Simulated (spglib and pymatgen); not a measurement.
Space group P6₃/mmc (No. 194); a = b = 3.134 Å, c = 5.417 Å, α = β = 90.00°, γ = 120.00°

| atom | site | symmetry | x | y | z |
|---|---|---|---|---|---|
| Hf | 2c | -6m2 | 0.3333 | 0.6667 | 0.2500 |
| N | 2a | -3m. | 0.0000 | 0.0000 | 0.0000 |

Task: What layers does a cut along (110) meet, and what is the surface unit cell?

Result: Surface mesh 5.417 Å × 5.428 Å, angle 90.0°, area 29.40 Å². The stacking repeats (up to a lateral shift) every 1.567 Å. Layers (atoms within 0.1 Å grouped), per mesh:

| layer | height (Å) | atoms | gap to next (Å) |
|---|---|---|---|
| 1 | 0.00 | Hf2 N2 | 1.57 |

The structure is the DFT-relaxed one (GGA, GGA+U or r2SCAN) of Materials Project entry mp-1096994. (spglib and pymatgen; tolerance 0.01 Å.)
